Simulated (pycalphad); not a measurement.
Phase fractions of Mg-1.843Cr-11.35Al (wt.%)

CALPHAD calculation (pycalphad, COST 507 light-alloy database (1999)), 1 atm. No gas phase is included, though pure Mg would boil below 1377 °C. The database dates from 1999; later assessments differ in places, in temperatures and in the compounds included. The system is extrapolated from its subsystems; higher-order compounds may be missing. Phase fractions are per mole of atoms. Kinetics are ignored, which matters at the lower temperatures.

| T (°C) | LIQUID | BCC_A2 | ALCR2 | AL8CR5_L | HCP_A3 | AL9CR4_L | AL4CR | ALMG_GAMMA |
|---|---|---|---|---|---|---|---|---|
| 1377 | 0.991 | 0.009 | - | - | - | - | - | - |
| 1327 | 0.990 | 0.010 | - | - | - | - | - | - |
| 1277 | 0.990 | 0.010 | - | - | - | - | - | - |
| 1227 | 0.989 | 0.011 | - | - | - | - | - | - |
| 1177 | 0.989 | 0.011 | - | - | - | - | - | - |
| 1127 | 0.988 | 0.012 | - | - | - | - | - | - |
| 1077 | 0.988 | 0.012 | - | - | - | - | - | - |
| 1027 | 0.987 | 0.013 | - | - | - | - | - | - |
| 977 | 0.987 | 0.013 | - | - | - | - | - | - |
| 927 | 0.987 | 0.013 | - | - | - | - | - | - |
| 877 | 0.987 | - | 0.013 | - | - | - | - | - |
| 827 | 0.987 | - | 0.013 | - | - | - | - | - |
| 777 | 0.986 | - | 0.012 | 0.001 | - | - | - | - |
| 727 | 0.977 | - | - | 0.023 | - | - | - | - |
| 677 | 0.977 | - | - | 0.023 | - | - | - | - |
| 627 | 0.977 | - | - | 0.023 | - | - | - | - |
| 577 | 0.612 | - | - | 0.023 | 0.366 | - | - | - |
| 527 | 0.187 | - | - | - | 0.785 | 0.029 | - | - |
| 477 | - | - | - | - | 0.956 | - | 0.044 | - |
| 427 | - | - | - | - | 0.956 | - | 0.044 | - |
| 377 | - | - | - | - | 0.956 | - | 0.044 | - |
| 327 | - | - | - | - | 0.945 | - | 0.044 | 0.011 |
| 277 | - | - | - | - | 0.896 | - | 0.044 | 0.060 |
| 227 | - | - | - | - | 0.860 | - | 0.044 | 0.096 |
| 177 | - | - | - | - | 0.833 | - | 0.044 | 0.123 |
| 127 | - | - | - | - | 0.815 | - | 0.044 | 0.141 |
| 77 | - | - | - | - | 0.802 | - | 0.044 | 0.154 |

Database names, with the compositions (at.%) that they take in these runs: ALCR2: Cr 67 Al 33; AL8CR5_L: Al 62 Cr 38; AL9CR4_L: Al 69 Cr 31; AL4CR: Al 80 Cr 20; ALMG_GAMMA: Mg 59 Al 41. BCC_A2 is bcc; HCP_A3 is hcp.
